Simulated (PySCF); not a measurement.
Constitutional and geometric isomers with formula CH6O2Si. Gas-phase values, no solvent. One relaxed conformer stands for each flexible species; it need not be the lowest. Strings in code marks are SMILES.

The four lowest singlet excitations (Tamm–Dancoff). Method: PBE-D3(BJ)/def2-TZVP // B3LYP-D3(BJ)/def2-TZVP (PySCF). Excitations are Tamm–Dancoff values on a coarser integration grid. The basis has no diffuse functions, so Rydberg states are missing or too high.

| state | energy (eV) | wavelength (nm) | oscillator strength |
|---|---|---|---|
| S1 | 6.37 | 195 | 0.005 |
| S2 | 6.85 | 181 | 0.002 |
| S3 | 7.21 | 172 | 0.033 |
| S4 | 7.42 | 167 | 0.003 |

Q: Name which member gives these states.
A. `OCO[SiH3]` (H–O–C–O torsion -66°, O–C–O–Si torsion -57°)
B. `C[SiH](O)O` (O–Si–O–H torsion 118°, O–Si–O–H torsion -51°)
C. `CO[SiH2]O` (C–O–Si–O torsion -165°, O–Si–O–H torsion 55°)
D. `OC[SiH2]O`

A: C, `CO[SiH2]O` (C–O–Si–O torsion -165°, O–Si–O–H torsion 55°)
